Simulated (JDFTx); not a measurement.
An input for a modified build of JDFTx (Co(110), linear PCM (GLSSA13), water, 1 M NaF; bohr, hartree) and the course of its log:

```
lattice \
  6.6391936909 0.0000000000 0.0000000000 \
  0.0000000000 4.6946188891 0.0000000000 \
  0.0000000000 0.0000000000 39.6842486171
coords-type Lattice
ion Co 0.0000000000 0.0000000000 -0.1182993010 0
ion Co 0.5000000000 0.5000000000 -0.0591496510 0
ion Co 0.0000000000 0.0000000000 0.0000000000 0
ion Co 0.5000000000 0.5000000000 0.0591496510 0
ion Co 0.0000000000 0.0000000000 0.1182993010 0
ion-species pseudo/co_pbe_v1.2.upf
elec-cutoff 20 100
elec-ex-corr gga-PBE
coulomb-interaction Slab 001
coulomb-truncation-embed 0 0 0
kpoint-folding 8 10 1
elec-smearing Fermi 0.004
elec-n-bands 58
spintype z-spin
elec-initial-magnetization 8.5 no
initial-magnetic-moments Co 1.7 1.7 1.7 1.7 1.7
electronic-scf nIterations 100 energyDiffThreshold 1e-08 mixFraction 0.3
fluid LinearPCM
pcm-variant GLSSA13
fluid-solvent H2O
fluid-cation Na+ 1
fluid-anion F- 1
fluid-minimize nIterations 400 knormThreshold 1e-11
dump-name f0.$VAR
dump End State Ecomponents EigStats BandEigs Forces ElecDensity IonicPositions Fillings Kpoints Dtot FluidDebug BoundCharge FluidDensity
```

```
[one cycle in 5 is shown, and the last three; fluid-solver lines are left out]
	FillingsUpdate:  mu: -0.150543697  nElectrons: 85.000000  magneticMoment: [ Abs: 9.79830  Tot: +9.00711 ]
SCF: Cycle:  0   F: -743.401332630789625   dF: +2.508e-04   |Residual|: 1.015e-02   |deigs|: 5.182e-05
	FillingsUpdate:  mu: -0.149250206  nElectrons: 85.000000  magneticMoment: [ Abs: 9.80074  Tot: +9.00749 ]
SCF: Cycle:  5   F: -743.401624358850654   dF: -7.974e-06   |Residual|: 1.816e-03   |deigs|: 1.970e-04
	FillingsUpdate:  mu: -0.148188542  nElectrons: 85.000000  magneticMoment: [ Abs: 9.80100  Tot: +9.00871 ]
SCF: Cycle: 10   F: -743.401628928221385   dF: -9.962e-08   |Residual|: 9.198e-05   |deigs|: 2.428e-04
	FillingsUpdate:  mu: -0.148131433  nElectrons: 85.000000  magneticMoment: [ Abs: 9.80113  Tot: +9.00955 ]
SCF: Cycle: 15   F: -743.401629011610453   dF: -2.534e-07   |Residual|: 1.186e-04   |deigs|: 2.072e-05
	FillingsUpdate:  mu: -0.148160838  nElectrons: 85.000000  magneticMoment: [ Abs: 9.80103  Tot: +9.00980 ]
SCF: Cycle: 20   F: -743.401629021596591   dF: +2.562e-08   |Residual|: 9.959e-05   |deigs|: 6.733e-05
	FillingsUpdate:  mu: -0.148138802  nElectrons: 85.000000  magneticMoment: [ Abs: 9.80103  Tot: +9.00980 ]
SCF: Cycle: 25   F: -743.401628931152686   dF: +1.068e-07   |Residual|: 2.712e-04   |deigs|: 9.946e-05
	FillingsUpdate:  mu: -0.148146033  nElectrons: 85.000000  magneticMoment: [ Abs: 9.80102  Tot: +9.00975 ]
SCF: Cycle: 30   F: -743.401629047428855   dF: +1.234e-09   |Residual|: 1.032e-04   |deigs|: 6.746e-05
	FillingsUpdate:  mu: -0.148139604  nElectrons: 85.000000  magneticMoment: [ Abs: 9.80102  Tot: +9.00976 ]
SCF: Cycle: 35   F: -743.401629049068333   dF: +7.073e-09   |Residual|: 9.907e-05   |deigs|: 2.937e-05
	FillingsUpdate:  mu: -0.148122233  nElectrons: 85.000000  magneticMoment: [ Abs: 9.80103  Tot: +9.00977 ]
SCF: Cycle: 40   F: -743.401629041060232   dF: +1.822e-08   |Residual|: 8.135e-05   |deigs|: 1.825e-05
	FillingsUpdate:  mu: -0.148127240  nElectrons: 85.000000  magneticMoment: [ Abs: 9.80103  Tot: +9.00977 ]
SCF: Cycle: 45   F: -743.401629062694610   dF: -6.447e-08   |Residual|: 1.792e-05   |deigs|: 2.085e-05
	FillingsUpdate:  mu: -0.148124627  nElectrons: 85.000000  magneticMoment: [ Abs: 9.80103  Tot: +9.00976 ]
SCF: Cycle: 50   F: -743.401629018587414   dF: +3.668e-08   |Residual|: 1.164e-04   |deigs|: 1.218e-05
	FillingsUpdate:  mu: -0.148128351  nElectrons: 85.000000  magneticMoment: [ Abs: 9.80103  Tot: +9.00976 ]
SCF: Cycle: 55   F: -743.401629061508288   dF: -7.120e-08   |Residual|: 2.656e-05   |deigs|: 1.069e-05
	FillingsUpdate:  mu: -0.148139532  nElectrons: 85.000000  magneticMoment: [ Abs: 9.80103  Tot: +9.00976 ]
SCF: Cycle: 60   F: -743.401629039645172   dF: +1.716e-08   |Residual|: 1.144e-04   |deigs|: 9.330e-06
	FillingsUpdate:  mu: -0.148141396  nElectrons: 85.000000  magneticMoment: [ Abs: 9.80103  Tot: +9.00976 ]
SCF: Cycle: 65   F: -743.401629060737264   dF: -3.985e-08   |Residual|: 4.480e-05   |deigs|: 1.960e-05
	FillingsUpdate:  mu: -0.148134729  nElectrons: 85.000000  magneticMoment: [ Abs: 9.80103  Tot: +9.00976 ]
SCF: Cycle: 70   F: -743.401629050040697   dF: +1.335e-08   |Residual|: 8.335e-05   |deigs|: 7.416e-06
	FillingsUpdate:  mu: -0.148115461  nElectrons: 85.000000  magneticMoment: [ Abs: 9.80103  Tot: +9.00976 ]
SCF: Cycle: 75   F: -743.401629030987920   dF: -1.012e-08   |Residual|: 9.872e-05   |deigs|: 2.708e-05
	FillingsUpdate:  mu: -0.148143480  nElectrons: 85.000000  magneticMoment: [ Abs: 9.80103  Tot: +9.00976 ]
SCF: Cycle: 80   F: -743.401629062943812   dF: -4.927e-08   |Residual|: 3.114e-05   |deigs|: 2.390e-05
	FillingsUpdate:  mu: -0.148136765  nElectrons: 85.000000  magneticMoment: [ Abs: 9.80103  Tot: +9.00976 ]
SCF: Cycle: 85   F: -743.401629053197553   dF: +7.630e-09   |Residual|: 8.390e-05   |deigs|: 8.978e-06
	FillingsUpdate:  mu: -0.148123398  nElectrons: 85.000000  magneticMoment: [ Abs: 9.80103  Tot: +9.00976 ]
SCF: Cycle: 90   F: -743.401629017164282   dF: +3.722e-08   |Residual|: 1.237e-04   |deigs|: 1.800e-05
	FillingsUpdate:  mu: -0.148143821  nElectrons: 85.000000  magneticMoment: [ Abs: 9.80103  Tot: +9.00976 ]
SCF: Cycle: 95   F: -743.401629060125742   dF: -5.353e-08   |Residual|: 4.826e-05   |deigs|: 2.379e-05
	FillingsUpdate:  mu: -0.148141906  nElectrons: 85.000000  magneticMoment: [ Abs: 9.80103  Tot: +9.00976 ]
SCF: Cycle: 97   F: -743.401629056569163   dF: -1.270e-10   |Residual|: 6.440e-05   |deigs|: 9.607e-06
	FillingsUpdate:  mu: -0.148125876  nElectrons: 85.000000  magneticMoment: [ Abs: 9.80103  Tot: +9.00976 ]
SCF: Cycle: 98   F: -743.401629031272364   dF: +2.530e-08   |Residual|: 1.015e-04   |deigs|: 1.678e-05
	FillingsUpdate:  mu: -0.148149033  nElectrons: 85.000000  magneticMoment: [ Abs: 9.80103  Tot: +9.00976 ]
SCF: Cycle: 99   F: -743.401629052629801   dF: -2.136e-08   |Residual|: 7.288e-05   |deigs|: 2.353e-05
SCF: None of the convergence criteria satisfied after 100 iterations.
IonicMinimize: Iter:   0  F: -743.401629052629801  |grad|_K:  0.000e+00
IonicMinimize: Converged (|grad|_K<1.000000e-04).
```

This run gave no converged result. The loop ran out of cycles short of its threshold. It has stalled and not diverged: the last ten energies span 6e-08 Ha, so the total is near its end, but levels, forces and charges aren't shown converged.
